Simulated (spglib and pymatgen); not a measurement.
**Pr5Zr3(Ni4As3)4: one structure**

Space group P-62m (No. 189); a = 12.829 Å, b = 12.829 Å, c = 4.012 Å, α = 90.00°, β = 90.00°, γ = 120.00°

| atom | site | symmetry | x | y | z |
|---|---|---|---|---|---|
| Pr | 3g | m2m | 0.1874 | 0.1874 | 0.5000 |
| Pr | 2c | -6.. | 0.3333 | 0.6667 | 0.0000 |
| Zr | 3f | m2m | 0.0000 | 0.4310 | 0.0000 |
| Ni | 3g | m2m | 0.7242 | 0.7242 | 0.5000 |
| Ni | 6j | m.. | 0.1862 | 0.3795 | 0.0000 |
| Ni | 6k | m.. | 0.1186 | 0.6335 | 0.5000 |
| Ni | 1a | -62m | 0.0000 | 0.0000 | 0.0000 |
| As | 3f | m2m | 0.0000 | 0.1808 | 0.0000 |
| As | 6k | m.. | 0.1711 | 0.4741 | 0.5000 |
| As | 3f | m2m | 0.0000 | 0.6369 | 0.0000 |

**Question.** Compute the powder pattern for Cu Kα radiation (λ = 1.54184 Å).

**Answer.** Simulated powder pattern, Cu Kα, λ = 1.54184 Å (kinematic, ideal powder, no thermal factors, no anomalous dispersion; the 30 strongest lines at most, above 1 %, up to 2θ = 90°):

```csv
2θ (°),I/Imax (%),hkl
28.98,13,(3 1 -4 0)
30.82,10,(2 1 -3 1)
32.91,29,(3 0 -3 1)
35.85,100,(2 2 -4 1)
36.78,66,(3 1 -4 1)
37.08,27,(4 1 -5 0)
39.46,7.8,(4 0 -4 1)
40.60,15,(5 0 -5 0)
43.08,7.2,(4 2 -6 0)
43.62,13,(4 1 -5 1)
45.20,43,(0002)
45.45,16,(5 1 -6 0)
46.73,16,(5 0 -5 1)
48.23,10,(3 3 -6 1)+(2 0 -2 2)
49.21,27,(6 0 -6 0)
55.26,21,(4 3 -7 1)
56.59,5.3,(5 2 -7 1)+(4 0 -4 2)
59.20,5.2,(6 1 -7 1)
59.84,13,(4 1 -5 2)
62.36,14,(5 0 -5 2)+(4 4 -8 1)
66.04,10,(5 1 -6 2)
67.83,9.0,(7 1 -8 1)
69.02,19,(6 0 -6 2)
71.37,6.5,(6 3 -9 1)
73.68,9.8,(7 2 -9 1)
73.87,6.3,(5 5 -10 0)
77.30,9.8,(2 2 -4 3)
77.87,7.2,(3 1 -4 3)
78.79,8.6,(6 4 -10 1)
80.48,5.2,(7 3 -10 1)
```

Structure: Materials Project mp-1196188, relaxed with DFT. Worked out with spglib and pymatgen to 0.01 Å.
